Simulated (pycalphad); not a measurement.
Computed with pycalphad from the COST 507 light-alloy database (1999), at 1 atm. These are 1990s assessments: newer ones move some temperatures and phases. Not assessed as a whole: an extrapolation from subsystems, which can miss ternary compounds. Phase fractions are per mole of atoms.

### Question
Give the equilibrium state of Al-6.934Mn-12.25Cr (wt.%) at 897 °C.

### Answer
```
T = 1170.00 K, P = 101325 Pa, N = 1 mol of atoms
G = -62018 J/mol, H = 28356 J/mol, S = 77.24 J/(mol K)  (SER reference)
chemical potentials (J/mol): Al -56903, Mn -117000, Cr -97576
phase             fraction      x(Al)      x(Mn)      x(Cr)
LIQUID              0.8225     0.9121     0.0457     0.0422
AL4CR               0.1775     0.8000       none     0.2000
```

### Question
Give the equilibrium state of Al-6.934Mn-12.25Cr (wt.%) at 497 °C.

### Answer
AL13CR2, fraction 0.526, with no Mn, 22.9 Cr wt.%; AL12MN, fraction 0.456, with 14.5 Mn, no Cr wt.%; AL6MN, fraction 0.018, with 25.3 Mn, no Cr wt.%.

Database names, with the compositions (at.%) that they take in these runs: AL4CR: Al 80 Cr 20; AL13CR2: Al 87 Cr 13; AL6MN: Al 86 Mn 14; AL12MN: Al 92 Mn 8. An entry "none" or "no" means that the model of the phase leaves that element out.
